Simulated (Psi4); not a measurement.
H$_{2}$I$_{2}$Si, singlet, geometry from GFN2-xTB (all electrons, no relativity); R2SCAN/STO-3G (Psi4).

Input for Psi4:
```
memory 2 GB

molecule mol {
0 1
  Si    0.002634   -1.216154    0.045901
  I     2.007834    0.202067   -0.015650
  I    -2.008692    0.193985    0.000701
  H     0.009188   -1.936042    1.300149
  H    -0.000602   -2.028559   -1.150513
}

set basis sto-3g
set reference rks
set scf_type pk
set puream true
set d_convergence 1e-8
set dft_radial_points 99
set dft_spherical_points 590

energy('r2scan')
print_variables()
```

What the program printed (banner, timings and long lists left out):

```
   => Loading Basis Set <=

    Name: STO-3G
    Role: ORBITAL
    Keyword: BASIS

         ---------------------------------------------------------
                                   SCF
               by Justin Turney, Rob Parrish, Andy Simmonett
                          and Daniel G. A. Smith
                              RKS Reference
         ---------------------------------------------------------

  ==> Geometry <==

    Molecular point group: c1
    Full point group: C1

    Geometry (in Angstrom), charge = 0, multiplicity = 1:

       Center              X                  Y                   Z               Mass
    ------------   -----------------  -----------------  -----------------  -----------------
         SI           0.002727514745    -1.259285885426     0.047529318053    27.976926534650
         I            2.007927514745     0.158935114574    -0.014021681947   126.904471900000
         I           -2.008598485255     0.150853114574     0.002329318053   126.904471900000
         H            0.009281514745    -1.979173885426     1.301777318053     1.007825032230
         H           -0.000508485255    -2.071690885426    -1.148884681947     1.007825032230

  Running in c1 symmetry.

  Rotational constants: A =      0.27261  B =      0.01642  C =      0.01557 [cm^-1]
  Rotational constants: A =   8172.51168  B =    492.23925  C =    466.87522 [MHz]
  Nuclear repulsion =  735.143743812440221

  Charge       = 0
  Multiplicity = 1
  Electrons    = 122
  Nalpha       = 61
  Nbeta        = 61

  ==> Algorithm <==

  SCF Algorithm Type is PK.
  DIIS enabled.
  MOM disabled.
  Fractional occupation disabled.
  Guess Type is SAD.
  Energy threshold   = 1.00e-06
  Density threshold  = 1.00e-08
  Integral threshold = 1.00e-12

  ==> Primary Basis <==

  Basis Set: STO-3G
    Blend: STO-3G
    Number of shells: 29
    Number of basis functions: 65
    Number of Cartesian functions: 69
    Spherical Harmonics?: true
    Max angular momentum: 2

  ==> DFT Potential <==

   => LibXC <=

    Version 7.1.2
    S. Lehtola, C. Steigemann, M. J. T. Oliveira, and M. A. L. Marques,  SoftwareX 7, 1–5 (2018) (10.1016/j.softx.2017.11.002)

   => Composite Functional: R2SCAN <=

    r2SCAN Meta-GGA XC Functional  (0.1021/acs.jpclett.0c02405)
    J. W. Furness, A. D. Kaplan, J. Ning, J. P. Perdew, J. Sun  J. Phys. Chem. Lett.  11, 8208–8215, 2020

    Deriv               =              1
    GGA                 =           TRUE
    Meta                =           TRUE

    Exchange Hybrid     =          FALSE
    MP2 Hybrid          =          FALSE

   => Exchange Functionals <=

    1.0000   XC_MGGA_X_R2SCAN

   => Correlation Functionals <=

    1.0000   XC_MGGA_C_R2SCAN

   => LibXC Density Thresholds  <==

    XC_MGGA_C_R2SCAN:  1.00E-15
    XC_MGGA_X_R2SCAN:  1.00E-11

   => Molecular Quadrature <=

    Radial Scheme          =       TREUTLER
    Pruning Scheme         =           NONE
    Nuclear Scheme         =       TREUTLER

    Blocking Scheme        =         OCTREE
    BS radius alpha        =              1
    Pruning alpha          =              1
    Radial Points          =             99
    Spherical Points       =            590
    Total Points           =         259521
    Total Blocks           =           1968
    Max Points             =            256
    Max Functions          =             45
    Weights Tolerance      =       1.00E-15

  ==> Integral Setup <==

  Using in-core PK algorithm.
   Calculation information:
      Number of atoms:                   5
      Number of AO shells:              29
      Number of primitives:             87
      Number of atomic orbitals:        69
      Number of basis functions:        65

      Integral cutoff                 1.00e-12
      Number of threads:                 1

  Performing in-core PK
  Using 4603170 doubles for integral storage.
  We computed 48859 shell quartets total.
  Whereas there are 94830 unique shell quartets.

  ==> DiskJK: Disk-Based J/K Matrices <==

    J tasked:                  Yes
    K tasked:                   No
    wK tasked:                  No
    Schwarz Cutoff:          1E-12

  Minimum eigenvalue in the overlap matrix is 3.0412433846E-01.
  Reciprocal condition number of the overlap matrix is 1.6100745331E-01.
    Using symmetric orthogonalization.

  ==> Pre-Iterations <==

  SCF Guess: Superposition of Atomic Densities via on-the-fly atomic UHF (no occupation information).

   -------------------------
    Irrep   Nso     Nmo
   -------------------------
     A         65      65
   -------------------------
    Total      65      65
   -------------------------

  ==> Iterations <==

                        Total Energy        Delta E     RMS |[F,P]|

   @RKS iter SAD: -13991.09799945068517   -1.39911e+04   0.00000e+00
   @RKS iter   1: -13993.28843964405314   -2.19044e+00   5.75030e-03 ADIIS/DIIS
   @RKS iter   2: -13993.19251174735655    9.59279e-02   7.69051e-03 ADIIS/DIIS
   @RKS iter   3: -13993.43957539510302   -2.47064e-01   1.71876e-04 ADIIS/DIIS
   @RKS iter   4: -13993.43974190016888   -1.66505e-04   5.24271e-05 DIIS
   @RKS iter   5: -13993.43975884777137   -1.69476e-05   5.84081e-06 DIIS
   @RKS iter   6: -13993.43975899833276   -1.50561e-07   1.93581e-07 DIIS
   @RKS iter   7: -13993.43975899853103   -1.98270e-10   1.60465e-08 DIIS
   @RKS iter   8: -13993.43975899854195   -1.09139e-11   9.27572e-10 DIIS
  Energy and wave function converged.

  ==> Post-Iterations <==

   Electrons on quadrature grid:
      Ntotal   =  122.0000041624 ; deviation = 4.162e-06

    Orbital Energies [Eh]
    ---------------------

    Doubly Occupied:

       1A   -1152.253992     2A   -1152.253992     3A   -172.127096
       4A   -172.127083     5A   -164.264283     6A   -164.264281
       7A   -164.262872     8A   -164.262869     9A   -164.262827
      10A   -164.262826    11A    -65.143707    12A    -33.251819
      13A    -33.251769    14A    -30.536231    15A    -30.536196
      16A    -30.530885    17A    -30.530836    18A    -30.530710
      19A    -30.530691    20A    -21.850427    21A    -21.850423
      22A    -21.849305    23A    -21.849305    24A    -21.849198
      25A    -21.849196    26A    -21.845822    27A    -21.845822
      28A    -21.845821    29A    -21.845821    30A     -5.627403
      31A     -5.627399    32A     -5.102971    33A     -4.391412
      34A     -4.391402    35A     -4.372652    36A     -4.372637
      37A     -4.372071    38A     -4.372071    39A     -3.392557
      40A     -3.390269    41A     -3.388192    42A     -1.505931
      43A     -1.505465    44A     -1.500079    45A     -1.500033
      46A     -1.499784    47A     -1.499566    48A     -1.486409
      49A     -1.486409    50A     -1.486408    51A     -1.486408
      52A     -0.576933    53A     -0.477751    54A     -0.418023
      55A     -0.344177    56A     -0.270365    57A     -0.250223
      58A     -0.169532    59A     -0.162848    60A     -0.161813
      61A     -0.156912

    Virtual:

      62A      0.055144    63A      0.110027    64A      0.238817
      65A      0.301729

    Final Occupation by Irrep:
              A
    DOCC [    61 ]
    NA   [    61 ]
    NB   [    61 ]

  @RKS Final Energy: -13993.43975899854195

   => Energetics <=

    Nuclear Repulsion Energy =            735.1437438124402206
    One-Electron Energy =              -20750.3891567573446082
    Two-Electron Energy =                6396.9052597208092266
    DFT Exchange-Correlation Energy =    -375.0996057744483210
    Empirical Dispersion Energy =           0.0000000000000000
    VV10 Nonlocal Energy =                  0.0000000000000000
    Total Energy =                     -13993.4397589985419472

Computation Completed

Properties will be evaluated at   0.000000,   0.000000,   0.000000 [a0]

Properties computed using the SCF density matrix

 Multipole Moments:

 ------------------------------------------------------------------------------------
     Multipole            Electronic (a.u.)      Nuclear  (a.u.)        Total (a.u.)
 ------------------------------------------------------------------------------------

 L = 1.  Multiply by 2.5417464519 to convert [e a0] to [Debye]
 Dipole X            :         -0.0194061            0.0215368            0.0021307
 Dipole Y            :          8.9604800           -9.9439109           -0.9834309
 Dipole Z            :         -0.3381968            0.3753144            0.0371176
 Magnitude           :                                                    0.9841334

 ------------------------------------------------------------------------------------

  Variable Map:
  ----------------------------------------------------------------------------
  "CURRENT ENERGY"              =>  -13993.439758998542
  "CURRENT REFERENCE ENERGY"    =>  -13993.439758998542
  "DD SOLVATION ENERGY"         =>       0.000000000000
  "DFT FUNCTIONAL TOTAL ENERGY" =>  -13993.439758998542
  "DFT TOTAL ENERGY"            =>  -13993.439758998542
  "DFT VV10 ENERGY"             =>       0.000000000000
  "DFT XC ENERGY"               =>    -375.099605774448
  "GRID ELECTRONS ALPHA"        =>      61.000002081208
  "GRID ELECTRONS BETA"         =>      61.000002081208
  "GRID ELECTRONS TOTAL"        =>     122.000004162417
  "NUCLEAR REPULSION ENERGY"    =>     735.143743812440
  "ONE-ELECTRON ENERGY"         =>  -20750.389156757345
  "PCM POLARIZATION ENERGY"     =>       0.000000000000
  "PE ENERGY"                   =>       0.000000000000
  "SCF ITERATION ENERGY"        =>  -13993.439758998542
  "SCF ITERATIONS"              =>       8.000000000000
  "SCF TOTAL ENERGY"            =>  -13993.439758998542
  "TWO-ELECTRON ENERGY"         =>    6396.905259720809
  "XC GRID RADIAL POINTS"       =>      99.000000000000
  "XC GRID SPHERICAL POINTS"    =>     590.000000000000
  "XC GRID TOTAL POINTS"        =>  259521.000000000000

  Array Variable Map:
  ----------------------------------------------------------------------------
  "CURRENT DIPOLE"              =>       0.002130710515 ... 0.037117567569 1 by 3
  "SCF DIPOLE"                  =>       0.002130710515 ... 0.037117567569 1 by 3
  "SCF TOTAL ENERGIES"          =>  -13991.097999450685 ... -13993.439758998542 1 by 9
```
